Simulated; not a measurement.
Z-matrix (Å, degrees):
```
Si
H 1 1.5034
H 1 1.5034 2 102.31
H 1 1.5064 2 101.87 3 105.14
Si 1 2.3607 2 113.38 4 132.40
H 5 1.5297 1 93.21 2 -169.60
H 5 1.5297 6 95.09 1 -93.51
```
Charge -1, spin multiplicity 1.

Method: frozen-core CCSD(T)/aug-cc-pVTZ // CAM-B3LYP-D3(BJ)/def2-TZVPD.

```yaml
HF energy: -580.77505 Ha
MP2 correlation energy: -0.28438 Ha
```

Question: Estimate the CCSD correlation energy, the (T) correction, the total energy and the T1 diagnostic.

Answer: 
```json
{
  "CCSD correlation energy": "-0.33030 Ha",
  "(T) correction": "-0.01330 Ha",
  "CCSD(T) total energy": "-581.11865 Ha",
  "T1 diagnostic": "0.016"
}
```
